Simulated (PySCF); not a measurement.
Cl₂GeH, SMILES [Cl][GeH][Cl] (connectivity only; charge and spin as stated), charge +1, multiplicity 1. Heavy atoms are numbered as in [Cl:1][GeH:2][Cl:3]. Hydrogens are named by the atom that carries them.

The structure is a stationary point at r2SCAN-D4/def2-TZVP. The spin state was assumed, not searched. The isomer is the one that the SMILES or the coordinates give; other isomers of the formula were not compared.

The numbers are results of PySCF with B3LYP/pcSseg-2, not measurements.

GIAO shieldings, no solvent; atoms alike by connectivity are averaged. δ = σ(ref) − σ: ³⁵Cl against HCl (σ = 930.0 ppm); ⁷³Ge against GeH4 (σ = 1629.1 ppm); ¹H against TMS (σ = 31.68 ppm), references at their B3LYP-D3(BJ)/def2-TZVP geometries, non-relativistic (without spin–orbit terms, shifts of atoms bonded to Cl or Br come out too high).

Computed chemical shifts:
```csv
nucleus,atoms,count,δ (ppm)
³⁵Cl,Cl1,2,447.0
⁷³Ge,Ge2 (GeH),1,753.9
¹H,H on Ge2,1,9.49
```
